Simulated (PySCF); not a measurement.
Gas-phase reaction: 2 (CH₃)₂SiCl₂ = 2 SiH₃Cl + C₃H₄ (propyne) + CH₂Cl₂

Method: PySCF energies plus ideal-gas RRHO corrections (1 bar). † marks an energy on the PBE0/def2-TZVP geometry and frequencies; other levels use their own. 6-31G* has spherical d functions here. All species are closed-shell singlets.

| level | ΔH°(298 K), kJ |
|---|---|
| BLYP/def2-TZVP† | (withheld) |
| HF/6-31G* | (withheld) |
| PBE0/def2-QZVP† | 755 |
| PBE0/def2-TZVP | 754 |
| r2SCAN/def2-TZVP† | 768 |
| ωB97M-V/def2-TZVP† | (withheld) |

Task: Fill in the missing entries.

Result: 
- BLYP/def2-TZVP†, ΔH°(298 K), kJ: 644
- HF/6-31G*, ΔH°(298 K), kJ: 680
- ωB97M-V/def2-TZVP†, ΔH°(298 K), kJ: 760
